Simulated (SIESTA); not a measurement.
A relaxation of the atoms of LiH (I4mm, 2 atoms in the cell) with SIESTA.

Method: GGA PBE, numerical atomic orbitals DZP, PseudoDojo PBE standard norm-conserving potentials (rewritten from UPF to PSML) run with SIESTA.

The change in words: one atom moved by 0.15 angstrom; MD.TypeOfRun: default → FIRE; MD.Steps: default → 40; MD.MaxForceTol: default → 0.001 eV/Ang. Reference geometry:
```yaml
crystal:
  lattice:
    - [0.00000, 2.05020, 2.05020]
    - [2.05020, 0.00000, 2.05020]
    - [2.05020, 2.05020, 0.00000]
  atoms:
    - { symbol: Li, position: [0.00000, 0.00000, 0.00000] }
    - { symbol: H, position: [0.50000, 0.50000, 0.50000] }
```

Reference input (self-consistent single point, DFT, GGA PBE, numerical atomic orbitals DZP, PseudoDojo PBE standard norm-conserving potentials (rewritten from UPF to PSML)): XC.functional = GGA; XC.authors = PBE; potentials = PseudoDojo PBE standard; PAO.BasisSize = DZP; PAO.EnergyShift = 0.005 Ry; MeshCutoff = 350 Ry; kgrid.MonkhorstPack = 10 10 10; OccupationFunction = FD; ElectronicTemperature = 0.05 eV; PAO.Polarization.NonPerturbative = true; MaxSCFIterations = 150; SCF.Mixer.Method = Broyden. This run's input differs from it in these lines:

```diff
@@ -18,3 +18,3 @@
 %block AtomicCoordinatesAndAtomicSpecies
-     0.000000000    0.000000000    0.000000000  1
+     0.036582000    0.036582000   -0.036582000  1
      0.500000000    0.500000000    0.500000000  2
@@ -42,2 +42,5 @@
 Diag.ParallelOverK           true
+MD.TypeOfRun                 FIRE
+MD.Steps                     40
+MD.MaxForceTol               0.001 eV/Ang
 WriteForces                  true
```

The program printed (abridged):

```
        iscf     Eharris(eV)        E_KS(eV)     FreeEng(eV)     dDmax    Ef(eV) dHmax(eV)
   scf:    1     -209.360278     -212.487017     -212.487017  0.573569 -8.282436  1.881216
   scf:    2     -212.574425     -212.532012     -212.532012  0.024385 -8.504137  1.224732
   scf:    3     -212.590670     -212.565669     -212.565669  0.043729 -8.925105  0.056920
   scf:    4     -212.565717     -212.565694     -212.565694  0.002459 -8.938074  0.033840
   scf:    5     -212.565712     -212.565703     -212.565703  0.003311 -8.951595  0.011530
   [... 7 lines left out ...]
   scf:   13     -212.565705     -212.565705     -212.565705  0.000022 -8.958918  0.000037
   scf:   14     -212.565705     -212.565705     -212.565705  0.000016 -8.958916  0.000029
   scf:   15     -212.565705     -212.565705     -212.565705  0.000012 -8.958914  0.000023
   scf:   16     -212.565705     -212.565705     -212.565705  0.000009 -8.958913  0.000018
SCF Convergence by DM+H criterion
max |DM_out - DM_in|         :     0.0000094670
max |H_out - H_in|      (eV) :     0.0000176479
SCF cycle converged after 16 iterations

Using DM_out to compute the final energy and forces

siesta: E_KS(eV) =             -212.5657

siesta: E_KS - E_eggbox =      -212.5657

siesta: Atomic forces (eV/Ang):
     1    0.000060    0.000060   -0.145627
     2   -0.000061   -0.000061    0.145959
   Tot   -0.000001   -0.000001    0.000332
   Max    0.145959
   Res    0.084174    sqrt( Sum f_i^2 / 3N )
   Max    0.145959    constrained

Stress tensor Voigt[x,y,z,yz,xz,xy] (kbar):       20.72       20.72        3.93       -0.20       -0.20       -0.20
(Free)E + p*V (eV/cell)     -212.7284
Target enthalpy (eV/cell)     -212.5657
FIRE: No of elements:      6

   [... lines left out ...]
outcell: Cell volume (Ang**3)        :     17.2353
        iscf     Eharris(eV)        E_KS(eV)     FreeEng(eV)     dDmax    Ef(eV) dHmax(eV)
siesta: FreeEng =      -212.575605
siesta: Cell volume =         17.235294 Ang**3
siesta:         -18.13170625        -18.15095992  kBar
   [... lines left out ...]
               1s      2s      2s      2py     2pz     2px
   1  2.992   2.029  -0.627   0.437   0.384   0.384   0.384

Species: H
Atom  Qatom  Qorb
               1s      1s      2py     2pz     2px
   2  1.008   0.575   0.486  -0.018  -0.018  -0.018

mulliken: Qtot =        4.000

Mulliken Atomic Populations:
Atom #   charge [q] valence [e]  Species
     1     0.008001    2.991999  Li
     2    -0.008001    1.008001  H
 Total     0.000000
```

The run converged. 

Summary of the result:
- Free energy E − TS = -212.5756 eV
- Top of the valence band (on the code's own zero) = -10.19 eV
- Gap on the k-point mesh = 3.09 eV
- Pressure = -1.81 GPa
- Relaxation steps = 21

The starting cell has typed, rounded lattice constants, without a prior relaxation at this level. Its lattice was rescaled by up to half a per cent. For this run, on top of that: one atom moved by 0.15 angstrom. Values carry the incompleteness of an atom-centred basis.

Cost on one core of a shared machine: roughly 2 min.
